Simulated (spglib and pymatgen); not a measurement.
Total pair distribution g(r) of the ideal crystal, all pairs weighted alike, broadened by a Gaussian of σ = 0.08 Å:

```
r (Å) | g(r)
      1.6 |  0.00
      1.7 | # 0.06
      1.8 | ####### 0.65
      1.9 | ###################### 2.08
      2.0 | ########################## 2.49
      2.1 | ############ 1.16
      2.2 | ### 0.30
      2.3 | #### 0.40
      2.4 | ### 0.31
      2.5 | #### 0.41
      2.6 | ########## 0.98
      2.7 | ######################## 2.23
      2.8 | ############################## 2.83
      2.9 | ####################### 2.19
      3.0 | ######## 0.72
      3.1 | ###### 0.53
      3.2 | ######### 0.83
      3.3 | ###### 0.58
      3.4 | ##### 0.46
      3.5 | ########## 0.90
      3.6 | ########### 1.06
      3.7 | ########### 1.07
      3.8 | ######### 0.87
      3.9 | ############# 1.22
      4.0 | ############ 1.11
      4.1 | ###### 0.55
      4.2 | ##### 0.45
      4.3 | ####### 0.62
      4.4 | ######## 0.79
      4.5 | ######## 0.75
      4.6 | ########### 1.02
      4.7 | ############ 1.10
      4.8 | ########## 0.98
      4.9 | ############ 1.13
      5.0 | ############## 1.36
      5.1 | ################# 1.64
      5.2 | ################# 1.61
      5.3 | ########### 1.01
      5.4 | ########## 0.92
      5.5 | ############ 1.09
      5.6 | ########## 0.90
      5.7 | ######## 0.77
      5.8 | ######## 0.80
      5.9 | ######### 0.80
      6.0 | ######## 0.79
```

Q: To which candidate does the pair distribution belong?
(A) Li4TeO5, P-1 (No. 2), a = 5.0847 Å, b = 5.1422 Å, c = 7.7247 Å, α = 107.72°, β = 102.03°, γ = 101.67°
(B) KTeO4, P2₁/c (No. 14), a = 5.1692 Å, b = 11.4855 Å, c = 6.5105 Å, α = γ = 90.00°, β = 91.83°
(C) Bi2TeO6, Cmce (No. 64), a = 5.3722 Å, b = 16.6139 Å, c = 5.3831 Å, α = β = γ = 90.00°
(D) HgTeO3, P-1 (No. 2), a = 6.1979 Å, b = 7.4151 Å, c = 7.5221 Å, α = 93.15°, β = 113.76°, γ = 92.41°

A: B, KTeO4, P2₁/c (No. 14), a = 5.1692 Å, b = 11.4855 Å, c = 6.5105 Å, α = γ = 90.00°, β = 91.83°

Other candidates: Bi2TeO6, DFT-relaxed, Materials Project mp-27251; Li4TeO5, DFT-relaxed, Materials Project mp-4804; HgTeO3, DFT-relaxed, Materials Project mp-28318.

Structure: Materials Project mp-1192052, relaxed with DFT. (spglib and pymatgen; tolerance 0.01 Å.)
